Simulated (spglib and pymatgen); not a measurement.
Space group Immm (No. 71); a = 9.219 Å, b = 9.421 Å, c = 9.864 Å, α = 90.00°, β = 90.00°, γ = 90.00°

```
atom  site  symmetry       x       y       z
----  ----  --------  ------  ------  ------
Er      8l       m..  0.0000  0.2996  0.2672
Er      8m       .m.  0.1957  0.0000  0.3188
Er      8n       ..m  0.2169  0.1833  0.0000
Ga      2b       mmm  0.5000  0.0000  0.0000
Ga      2d       mmm  0.0000  0.5000  0.0000
Co      4h       m2m  0.0000  0.1253  0.5000
Co      4i       mm2  0.0000  0.0000  0.1138
```

Task: List the spots of the zero-order Laue zone for the beam along [112].

Result: one of each Friedel pair, out to 0.61 1/Å (kinematic intensities, thin crystal, no double diffraction; above 0.5 % of the strongest):

```csv
hkl,g (1/Å),d (Å),I (%)
1 -1 0,0.152,6.589,4.5
2 -2 0,0.304,3.295,4.5
2 2 -2,0.365,2.740,100
1 3 -2,0.393,2.546,49
3 1 -2,0.398,2.514,5.7
3 -3 0,0.455,2.196,1.4
0 4 -2,0.471,2.125,14
1 -5 2,0.578,1.729,2.7
4 -4 0,0.607,1.647,4.8
```

Coordinates from mp-1190071 of the Materials Project (computed, not measured). Analysis: spglib and pymatgen, 0.01 Å.
